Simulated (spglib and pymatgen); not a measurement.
**NdGaPt: one structure**

```cif
data_Ga4Nd4Pt4
_chemical_formula_sum 'Nd4 Ga4 Pt4'
_space_group_name_H-M_alt 'Pnma'
_space_group_IT_number 62
_space_group_name_Hall '-P 2ac 2n'
_cell_length_a 7.18009
_cell_length_b 4.49829
_cell_length_c 7.70611
_cell_angle_alpha 90.000
_cell_angle_beta 90.000
_cell_angle_gamma 90.000
loop_
_atom_site_label
_atom_site_type_symbol
_atom_site_symmetry_multiplicity
_atom_site_Wyckoff_symbol
_atom_site_fract_x
_atom_site_fract_y
_atom_site_fract_z
_atom_site_occupancy
Nd1 Nd 4 c 0.01829 0.25000 0.80296 1
Ga1 Ga 4 c 0.16952 0.25000 0.42304 1
Pt1 Pt 4 c 0.28642 0.25000 0.09659 1
```

Problem. List the strongest reflections for neutron radiation (λ = 1.5401 Å).

Solution. Simulated powder pattern, neutron, λ = 1.5401 Å (kinematic, ideal powder, no thermal factors, coherent scattering alone; the 30 strongest lines at most, above 1 %, up to 2θ = 90°):

```json
[
 {"2θ (°)": "33.02", "d (Å)": "2.710", "I/Imax (%)": "52", "hkl": "(112)"},
 {"2θ (°)": "33.96", "d (Å)": "2.637", "I/Imax (%)": "100", "hkl": "(211)"},
 {"2θ (°)": "34.10", "d (Å)": "2.627", "I/Imax (%)": "32", "hkl": "(202)"},
 {"2θ (°)": "37.13", "d (Å)": "2.419", "I/Imax (%)": "8.9", "hkl": "(103)"},
 {"2θ (°)": "39.38", "d (Å)": "2.286", "I/Imax (%)": "38", "hkl": "(301)"},
 {"2θ (°)": "40.04", "d (Å)": "2.249", "I/Imax (%)": "59", "hkl": "(020)"},
 {"2θ (°)": "40.39", "d (Å)": "2.231", "I/Imax (%)": "82", "hkl": "(013)"},
 {"2θ (°)": "44.51", "d (Å)": "2.033", "I/Imax (%)": "11", "hkl": "(302)"},
 {"2θ (°)": "47.96", "d (Å)": "1.895", "I/Imax (%)": "19", "hkl": "(213)"},
 {"2θ (°)": "49.12", "d (Å)": "1.853", "I/Imax (%)": "14", "hkl": "(312)"},
 {"2θ (°)": "53.58", "d (Å)": "1.708", "I/Imax (%)": "29", "hkl": "(222)"},
 {"2θ (°)": "53.95", "d (Å)": "1.698", "I/Imax (%)": "11", "hkl": "(204)"},
 {"2θ (°)": "57.42", "d (Å)": "1.603", "I/Imax (%)": "40", "hkl": "(321)"},
 {"2θ (°)": "61.40", "d (Å)": "1.508", "I/Imax (%)": "13", "hkl": "(322)"},
 {"2θ (°)": "61.46", "d (Å)": "1.507", "I/Imax (%)": "15", "hkl": "(105)"},
 {"2θ (°)": "65.49", "d (Å)": "1.424", "I/Imax (%)": "55", "hkl": "(314)"},
 {"2θ (°)": "68.31", "d (Å)": "1.372", "I/Imax (%)": "15", "hkl": "(132)"},
 {"2θ (°)": "68.87", "d (Å)": "1.362", "I/Imax (%)": "31", "hkl": "(231)"},
 {"2θ (°)": "69.27", "d (Å)": "1.355", "I/Imax (%)": "15", "hkl": "(224)"},
 {"2θ (°)": "69.74", "d (Å)": "1.347", "I/Imax (%)": "16", "hkl": "(511)"},
 {"2θ (°)": "72.98", "d (Å)": "1.295", "I/Imax (%)": "32", "hkl": "(033)"},
 {"2θ (°)": "73.36", "d (Å)": "1.289", "I/Imax (%)": "37", "hkl": "(512)"},
 {"2θ (°)": "75.92", "d (Å)": "1.252", "I/Imax (%)": "22", "hkl": "(125)"},
 {"2θ (°)": "76.40", "d (Å)": "1.245", "I/Imax (%)": "13", "hkl": "(315)"},
 {"2θ (°)": "78.42", "d (Å)": "1.218", "I/Imax (%)": "9.2", "hkl": "(233)"},
 {"2θ (°)": "79.10", "d (Å)": "1.209", "I/Imax (%)": "14", "hkl": "(206)"},
 {"2θ (°)": "80.18", "d (Å)": "1.196", "I/Imax (%)": "10", "hkl": "(521)"},
 {"2θ (°)": "83.95", "d (Å)": "1.151", "I/Imax (%)": "9.7", "hkl": "(504)"},
 {"2θ (°)": "86.43", "d (Å)": "1.125", "I/Imax (%)": "19", "hkl": "(040)"},
 {"2θ (°)": "87.33", "d (Å)": "1.115", "I/Imax (%)": "9.5", "hkl": "(026)"}
]
```

The structure is the DFT-relaxed one (GGA, GGA+U or r2SCAN) of Materials Project entry mp-1103572. (spglib and pymatgen; tolerance 0.01 Å.)
